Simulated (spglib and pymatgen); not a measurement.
# Ta2Be in I4/mcm

Space group I4/mcm (No. 140); a = 6.019 Å, b = 6.019 Å, c = 4.902 Å, α = 90.00°, β = 90.00°, γ = 90.00°

```json
[
 {"atom": "Ta", "site": "8h", "symmetry": "m.2m", "x": "0.1602", "y": "0.3398", "z": "0.0000"},
 {"atom": "Be", "site": "4a", "symmetry": "422", "x": "0.0000", "y": "0.0000", "z": "0.2500"}
]
```

All Ta atoms are moved by 0.15 Å along [001], the rest is kept.

Problem. What space group results, and how do the sites split?

Solution. Tetragonal, point group 4mm (order 8, from 16), Pearson symbol tI12. (No energy is implied.) Sites in one of the equivalent settings:

Space group I4cm (No. 108); a = b = 6.019 Å, c = 4.902 Å, α = β = γ = 90.00°

| atom | site | symmetry | x | y | z |
|---|---|---|---|---|---|
| Ta | 8c | ..m | 0.1602 | 0.3398 | 0.0306 |
| Be | 4a | 4.. | 0.0000 | 0.0000 | 0.2500 |

Structure: Materials Project mp-11278, relaxed with DFT. Worked out with spglib and pymatgen to 0.01 Å.
